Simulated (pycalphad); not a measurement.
All values are pycalphad results on the COST 507 light-alloy database (1999) (1 atm), not direct measurements. The database dates from 1999; later assessments differ in places, in temperatures and in the compounds included. Not assessed as a whole: an extrapolation from subsystems, which can miss ternary compounds. Amounts are mole fractions of atoms.

Question: Give the equilibrium state of Al-9.402Cu-10.6Fe (wt.%) at 737 °C.

Answer: liquid, fraction 0.795, with 12.2 Cu, 2.1 Fe wt.%; AL13FE4, fraction 0.205, with no Cu, 39.3 Fe wt.%.

Question: Give the equilibrium state of Al-9.402Cu-10.6Fe (wt.%) at 497 °C.

Answer: fcc, fraction 0.650, with 3.7 Cu, 0.01 Fe wt.%; AL13FE4, fraction 0.243, with no Cu, 39.0 Fe wt.%; ALCU_THETA, fraction 0.107, with 52.8 Cu, no Fe wt.%.

Database names, with the compositions (at.%) that they take in these runs: AL13FE4: Al 76 Fe 24; ALCU_THETA: Al 67 Cu 32. An entry "none" or "no" means that the model of the phase leaves that element out.
